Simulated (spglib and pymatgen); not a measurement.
## Lu₂PbSe₄: a form to analyse

Space group Pnma (No. 62); a = 12.612 Å, b = 4.069 Å, c = 14.749 Å, α = 90.00°, β = 90.00°, γ = 90.00°

```csv
atom,site,symmetry,x,y,z
Lu,4c,.m.,0.0602,0.7500,0.1124
Lu,4c,.m.,0.4167,0.2500,0.0969
Pb,4c,.m.,0.2405,0.7500,0.3331
Se,4c,.m.,0.2054,0.2500,0.1679
Se,4c,.m.,0.1266,0.2500,0.4692
Se,4c,.m.,0.0292,0.2500,0.7149
Se,4c,.m.,0.4107,0.2500,0.4244
```

Question: Treat the ions as point charges Lu +3, Pb +2, Se -2: what are the Madelung potentials and the lattice sum per formula unit?

Answer: Ewald energy -159.35 eV per Lu2PbSe4 (-15375 kJ/mol). Potentials: Lu (4c at 0.060, 0.750, 0.112) -24.48 V, Lu (4c at 0.417, 0.250, 0.097) -24.49 V, Pb (4c) -16.55 V, Se (4c at 0.205, 0.250, 0.168) 17.33 V, Se (4c at 0.127, 0.250, 0.469) 17.70 V, Se (4c at 0.029, 0.250, 0.715) 17.11 V, Se (4c at 0.411, 0.250, 0.424) 17.21 V (zero of potential: the cell average). This is the point-charge term alone, without repulsion, polarisation or covalency.

Structure: Materials Project mp-1192914, relaxed with DFT. (spglib and pymatgen; tolerance 0.01 Å.)
